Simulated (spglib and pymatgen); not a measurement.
Space group Pm-3m (No. 221); a = 4.0697 Å, b = 4.0697 Å, c = 4.0697 Å, α = 90.00°, β = 90.00°, γ = 90.00°

```json
[
 {"atom": "Sr", "site": "1b", "symmetry": "m-3m", "x": "0.5000", "y": "0.5000", "z": "0.5000"},
 {"atom": "Nb", "site": "1a", "symmetry": "m-3m", "x": "0.0000", "y": "0.0000", "z": "0.0000"},
 {"atom": "O", "site": "3d", "symmetry": "4/mm.m", "x": "0.0000", "y": "0.0000", "z": "0.5000"}
]
```

The cell is strained by -3 % along [110]; perpendicular directions and fractional coordinates are kept.

Task: Give the symmetry of the changed crystal and its independent sites.

Result: Orthorhombic, point group mmm (order 8, from 48), Pearson symbol oS10. (No energy is implied.) Sites in one of the equivalent settings:

Space group Cmmm (No. 65); a = 5.583 Å, b = 5.755 Å, c = 4.070 Å, α = β = γ = 90.00°

| atom | site | symmetry | x | y | z |
|---|---|---|---|---|---|
| Sr | 2c | mmm | 0.0000 | 0.5000 | 0.5000 |
| Nb | 2a | mmm | 0.0000 | 0.0000 | 0.0000 |
| O | 4e | ..2/m | 0.2500 | 0.2500 | 0.0000 |
| O | 2d | mmm | 0.5000 | 0.5000 | 0.5000 |

Structure: Materials Project mp-7006, relaxed with DFT. (spglib and pymatgen; tolerance 0.01 Å.)
